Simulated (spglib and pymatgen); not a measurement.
Total pair distribution g(r) of the ideal crystal, all pairs weighted alike, broadened by a Gaussian of σ = 0.08 Å:

(r (Å), g(r)): (1.8, 0.00); (1.9, 0.15); (2.0, 1.52); (2.1, 3.22); (2.2, 1.44); (2.3, 0.14); (2.4, 0.00); (2.5, 0.00); (2.6, 0.00); (2.7, 0.02); (2.8, 0.64); (2.9, 4.30); (3.0, 6.03); (3.1, 1.78); (3.2, 0.11); (3.3, 0.00); (3.4, 0.02); (3.5, 0.30); (3.6, 1.25); (3.7, 1.09); (3.8, 0.20); (3.9, 0.01); (4.0, 0.07); (4.1, 0.84); (4.2, 2.00); (4.3, 1.00); (4.4, 0.11); (4.5, 0.11); (4.6, 1.13); (4.7, 2.57); (4.8, 1.23); (4.9, 0.15); (5.0, 0.70); (5.1, 3.46); (5.2, 3.58); (5.3, 0.78); (5.4, 0.04); (5.5, 0.00); (5.6, 0.00); (5.7, 0.02); (5.8, 0.35); (5.9, 1.65); (6.0, 1.65)

### Question
Which structure gives this pair distribution?
A. Sm(GeRh)2, I4/mmm (No. 139), a = b = 4.1346 Å, c = 10.4017 Å, α = β = γ = 90.00°
B. Sm(CrB3)2, Immm (No. 71), a = 3.0805 Å, b = 6.5291 Å, c = 8.3029 Å, α = β = γ = 90.00°
C. SmBRh3, Pm-3m (No. 221), a = b = c = 4.2088 Å, α = β = γ = 90.00°
D. Sm(CoB)2, I4/mmm (No. 139), a = b = 3.5553 Å, c = 9.7121 Å, α = β = γ = 90.00°

### Answer
C, SmBRh3, Pm-3m (No. 221), a = b = c = 4.2088 Å, α = β = γ = 90.00°

Other candidates: Sm(GeRh)2, DFT-relaxed, Materials Project mp-5161; Sm(CoB)2, DFT-relaxed, Materials Project mp-4073; Sm(CrB3)2, DFT-relaxed, Materials Project mp-1079198.

Structure: Materials Project mp-4982, relaxed with DFT. Worked out with spglib and pymatgen to 0.01 Å.
